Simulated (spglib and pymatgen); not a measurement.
# PrSnPt structure problem

A powder of PrSnPt is hexagonal.

Simulated powder pattern, Cu Kα, λ = 1.54184 Å (kinematic, ideal powder, no thermal factors, no anomalous dispersion; the 18 strongest lines at most, above 1 %, up to 2θ = 90°):

| 2θ (°) | I/Imax (%) |
|---|---|
| 23.27 | 19 |
| 25.29 | 11 |
| 31.80 | 70 |
| 34.63 | 100 |
| 35.88 | 32 |
| 40.89 | 42 |
| 42.14 | 43 |
| 43.53 | 28 |
| 47.57 | 9.4 |
| 54.64 | 9.8 |
| 57.64 | 16 |
| 61.25 | 26 |
| 64.49 | 11 |
| 65.41 | 32 |
| 66.44 | 7.1 |
| 74.17 | 11 |
| 75.32 | 8.6 |
| 81.05 | 12 |

### Question
Assign Miller indices and find the cell.

### Answer
Centring P, a = 7.6455 Å, b = 7.6455 Å, c = 4.1581 Å, α = 90.00°, β = 90.00°, γ = 120.00°. Lines: 23.27° (1 1 -2 0), 25.29° (1 0 -1 1), 31.80° (1 1 -2 1), 34.63° (2 0 -2 1), 35.88° (2 1 -3 0), 40.89° (3 0 -3 0), 42.14° (2 1 -3 1), 43.53° (0002), 47.57° (2 2 -4 0), 54.64° (3 1 -4 1), 57.64° (2 1 -3 2), 61.25° (3 0 -3 2), 64.49° (4 1 -5 0), 65.41° (3 2 -5 1), 66.44° (2 2 -4 2), 74.17° (2 0 -2 3), 75.32° (5 0 -5 1), 81.05° (4 1 -5 2). The structure behind the pattern has space group P-62m (No. 189); the lines alone need not fix it.

Structure: Materials Project mp-20390, relaxed with DFT. By spglib and pymatgen, symprec 0.01 Å.
